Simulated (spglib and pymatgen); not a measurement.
Space group P6₃/mmc (No. 194); a = 4.7014 Å, b = 4.7014 Å, c = 6.0564 Å, α = 90.00°, β = 90.00°, γ = 120.00°

```
atom  site  symmetry       x       y       z
----  ----  --------  ------  ------  ------
Li      2a      -3m.  0.0000  0.0000  0.0000
Sn      2d      -6m2  0.6667  0.3333  0.2500
Au      2c      -6m2  0.3333  0.6667  0.2500
```

### Question
Compute the powder pattern for Cu Kα radiation (λ = 1.54184 Å).

### Answer
Simulated powder pattern, Cu Kα, λ = 1.54184 Å (kinematic, ideal powder, no thermal factors, no anomalous dispersion; the 30 strongest lines at most, above 1 %, up to 2θ = 90°):

| 2θ (°) | d (Å) | I/Imax (%) | hkl |
|---|---|---|---|
| 21.83 | 4.071 | 94 | (1 0 -1 0) |
| 26.38 | 3.379 | 23 | (1 0 -1 1) |
| 29.50 | 3.028 | 62 | (0002) |
| 37.00 | 2.430 | 57 | (1 0 -1 2) |
| 38.29 | 2.351 | 100 | (1 1 -2 0) |
| 44.51 | 2.036 | 15 | (2 0 -2 0) |
| 47.10 | 1.930 | 5.3 | (2 0 -2 1) |
| 49.06 | 1.857 | 92 | (1 1 -2 2) |
| 50.46 | 1.809 | 4.4 | (1 0 -1 3) |
| 54.30 | 1.689 | 19 | (2 0 -2 2) |
| 60.13 | 1.539 | 12 | (2 1 -3 0) |
| 61.22 | 1.514 | 8.5 | (0004) |
| 62.25 | 1.491 | 4.9 | (2 1 -3 1) |
| 65.07 | 1.433 | 2.2 | (2 0 -2 3) |
| 65.81 | 1.419 | 9.3 | (1 0 -1 4) |
| 68.38 | 1.372 | 19 | (2 1 -3 2) |
| 69.23 | 1.357 | 18 | (3 0 -3 0) |
| 74.55 | 1.273 | 29 | (1 1 -2 4) |
| 76.99 | 1.238 | 25 | (3 0 -3 2) |
| 78.09 | 1.224 | 2.8 | (2 1 -3 3) |
| 78.77 | 1.215 | 5.7 | (2 0 -2 4) |
| 81.98 | 1.175 | 11 | (2 2 -4 0) |
| 83.21 | 1.161 | 1.2 | (1 0 -1 5) |
| 86.11 | 1.129 | 4.6 | (3 1 -4 0) |
| 87.97 | 1.110 | 2.2 | (3 1 -4 1) |
| 89.43 | 1.096 | 18 | (2 2 -4 2) |

Structure: Materials Project mp-11977, relaxed with DFT. By spglib and pymatgen, symprec 0.01 Å.
